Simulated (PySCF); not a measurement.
Gas-phase reaction: (CH3)2Si ⇌ H3SiCCH + H2

Method: PySCF energies plus ideal-gas RRHO corrections (1 bar). † marks an energy on the PBE0/def2-TZVP geometry and frequencies; other levels use their own. 6-31G* has spherical d functions here. All species are closed-shell singlets. B3LYP is the form with VWN-RPA correlation. (CH3)2Si: computed as isolated molecules; such fragments, hydroxides, amides, oligomers or adducts are transient or little studied in the gas.

B3LYP/def2-TZVP† gives ΔH°(298 K) = 84 kJ.

Task: What do BLYP/def2-TZVP†, HF/6-31G*, ωB97X-V/def2-TZVP† give?

Result: BLYP/def2-TZVP†: 69 kJ; HF/6-31G*: 93 kJ; ωB97X-V/def2-TZVP†: 103 kJ. For scale, ΔH°(298 K) is 84 kJ at this level, 106 kJ at ωB97M-V/def2-TZVP†, and runs from 66 to 152 kJ over the 20 levels computed.
